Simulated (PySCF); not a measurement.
Gas-phase reaction: 2 InH + C4H10 (n-butane) = In(CH3)3 + InCH3

Method: PySCF energies plus ideal-gas RRHO corrections (1 bar). S°(298 K) at PBE0/def2-TZVP differs from the NASA 1993 table for C4H10 (n-butane) (-9 J/mol/K); whether the harmonic model or the table's entry is off was not settled. † marks an energy on the PBE0/def2-TZVP geometry and frequencies; other levels use their own. MP2 freezes the core. All species are closed-shell singlets. B3LYP is the form with VWN-RPA correlation. In: scalar-relativistic def2 core potential, no spin-orbit coupling. Methyl groups turn as free rotors in In(CH3)3. InH, InCH3: computed as isolated molecules; such fragments, hydroxides, amides, oligomers or adducts are transient or little studied in the gas. MP2 isn't extrapolated to the basis-set limit; its ΔH°(298 K) is -22.3 kJ in def2-SVP and -75.0 kJ in def2-TZVPP. The harmonic model lacks anharmonicity and excited electronic states, which grow with temperature; levels with a mode under 35 cm⁻¹ are left out. Internal rotation in C4H10 (n-butane) is treated as a harmonic vibration of one conformer, which makes the entropy rough. Soft modes under 120 cm⁻¹ make the harmonic entropy rough for In(CH3)3.

ΔH° and ΔS° at 298 K: B3LYP/def2-TZVP† -16 kJ, -85 J/K; HF/def2-TZVP† 16 kJ, -85 J/K; M06-2X/def2-TZVP† -51 kJ, -85 J/K; MP2/def2-SVP† -22 kJ, -85 J/K; PBE/def2-SVP -2 kJ, -82 J/K; PBE/def2-TZVP† -38 kJ, -85 J/K.

With the heat capacities included, give log10 K (1 bar) at 600, 1000, 1400, 2000, 2500 K from B3LYP/def2-TZVP†, HF/def2-TZVP†, M06-2X/def2-TZVP†, MP2/def2-SVP†, PBE/def2-SVP, PBE/def2-TZVP†.


```tsv
T (K)	B3LYP/def2-TZVP†	HF/def2-TZVP†	M06-2X/def2-TZVP†	MP2/def2-SVP†	PBE/def2-SVP	PBE/def2-TZVP†
600	-3.0	-5.7	0.1	-2.4	-3.9	-1.0
1000	-3.4	-5.0	-1.5	-3.0	-3.9	-2.2
1400	-3.5	-4.7	-2.2	-3.3	-3.9	-2.7
2000	-3.7	-4.5	-2.8	-3.5	-3.9	-3.1
2500	-3.8	-4.5	-3.1	-3.7	-3.9	-3.3
```
